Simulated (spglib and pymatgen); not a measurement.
Space group I4/mmm (No. 139); a = b = 3.814 Å, c = 13.225 Å, α = β = γ = 90.00°

```json
[
 {"atom": "La", "site": "4e", "symmetry": "4mm", "x": "0.0000", "y": "0.0000", "z": "0.3609"},
 {"atom": "Cu", "site": "2a", "symmetry": "4/mmm", "x": "0.0000", "y": "0.0000", "z": "0.0000"},
 {"atom": "O", "site": "4c", "symmetry": "mmm.", "x": "0.0000", "y": "0.5000", "z": "0.0000"},
 {"atom": "O", "site": "4e", "symmetry": "4mm", "x": "0.0000", "y": "0.0000", "z": "0.1862"}
]
```

In the conventional cell, repeated periodically, the O atom at (0.0000, 0.0000, 0.1862) of the first cell is removed; no atom relaxes.

What space group results, and how do the sites split?

Tetragonal, point group 4mm (order 8, from 16), Pearson symbol tP13. Geometry alone; nothing is said of energy. Sites in one of the equivalent settings:

Space group P4mm (No. 99); a = b = 3.8138 Å, c = 13.2249 Å, α = β = γ = 90.00°

| atom | site | symmetry | x | y | z |
|---|---|---|---|---|---|
| La | 1a | 4mm | 0.0000 | 0.0000 | 0.3609 |
| La | 1b | 4mm | 0.5000 | 0.5000 | 0.1391 |
| Cu | 1a | 4mm | 0.0000 | 0.0000 | 0.0000 |
| O | 2c | 2mm. | 0.0000 | 0.5000 | 0.0000 |
| O | 1b | 4mm | 0.5000 | 0.5000 | 0.3138 |
| La | 1b | 4mm | 0.5000 | 0.5000 | 0.8609 |
| La | 1a | 4mm | 0.0000 | 0.0000 | 0.6391 |
| Cu | 1b | 4mm | 0.5000 | 0.5000 | 0.5000 |
| O | 2c | 2mm. | 0.0000 | 0.5000 | 0.5000 |
| O | 1b | 4mm | 0.5000 | 0.5000 | 0.6862 |
| O | 1a | 4mm | 0.0000 | 0.0000 | 0.8138 |

Structure: Materials Project mp-19735, relaxed with DFT. By spglib and pymatgen, symprec 0.01 Å.
